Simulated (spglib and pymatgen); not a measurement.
Film: RbFeF4, P4/mbm (No. 127), a = b = 5.3512 Å, c = 6.4273 Å, α = β = γ = 90.00°.

Substrate: GaN, P6₃mc (No. 186), a = b = 3.1889 Å, c = 5.1924 Å, α = β = 90.00°, γ = 120.00°; face (110).

Find a small coincidence cell for low-index faces of RbFeF4 on GaN (110), and its misfit.

Several could match; the one computed here: lattice matching after Zur and McGill, cells up to 250 Å², about 3 % in length and 1 % in angle, strain as put on the film; geometry alone, chemistry at the interface ignored.

```csv
film face,film meshes,substrate meshes,area (Å²),side 1 (Å),side 2 (Å),angle (°),strain 1 (%),strain 2 (%)
(001),none,–,–,–,–,–,–,–
(100),6,7,200.8,5.19,38.66,90.0,-3.0,+0.3
(110),none,–,–,–,–,–,–,–
(101),2,3,86.0,5.19,16.57,90.0,-3.0,-0.9
```

GaN: The structure is the DFT-relaxed one (GGA, GGA+U or r2SCAN) of Materials Project entry mp-804.

Structure: Materials Project mp-556927, relaxed with DFT. (spglib and pymatgen; tolerance 0.01 Å.)
